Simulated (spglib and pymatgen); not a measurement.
Space group R-3m, hexagonal axes (No. 166); a = 3.548 Å, b = 3.548 Å, c = 25.497 Å, α = 90.00°, β = 90.00°, γ = 120.00°

```
atom  site  symmetry       x       y       z
----  ----  --------  ------  ------  ------
Er      3a       -3m  0.0000  0.0000  0.0000
Er      6c        3m  0.0000  0.0000  0.2221
```

What layers does a cut along (100) meet, and what is the surface unit cell?

Surface mesh 3.548 Å × 25.497 Å, angle 90.0°, area 90.47 Å². The stacking repeats (up to a lateral shift) every 1.024 Å. Layers (atoms within 0.1 Å grouped), per mesh:

```json
[
 {"layer": "1", "height (Å)": "0.00", "atoms": "Er3", "gap to next (Å)": "1.02"}
]
```

Structure: Materials Project mp-1184115, relaxed with DFT. Worked out with spglib and pymatgen to 0.01 Å.
